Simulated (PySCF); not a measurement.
Gas-phase reaction: 6 (CH₃)₃Si → 6 ethylsilane + C₆H₆

Computed with PySCF (xtb for GFN2) and rigid-rotor harmonic-oscillator thermochemistry at 1 bar. † marks an energy on the PBE0/def2-TZVP geometry and frequencies; other levels use their own. Open shells (unrestricted): (CH₃)₃Si (multiplicity 2); the rest are closed-shell singlets. GFN2 has no spin-polarisation term. (CH₃)₃Si: computed as isolated molecules; such fragments, hydroxides, amides, oligomers or adducts are transient or little studied in the gas.

```csv
level,"ΔH°(298 K), kJ"
GFN2-xTB,___
HF/def2-TZVP†,-200
PBE/def2-SVP,-310
LDA/def2-TZVP†,___
ωB97M-V/def2-TZVP†,-317
```

Problem. Complete the blanks.

Solution. 
- GFN2-xTB, ΔH°(298 K), kJ: -1176
- LDA/def2-TZVP†, ΔH°(298 K), kJ: -279
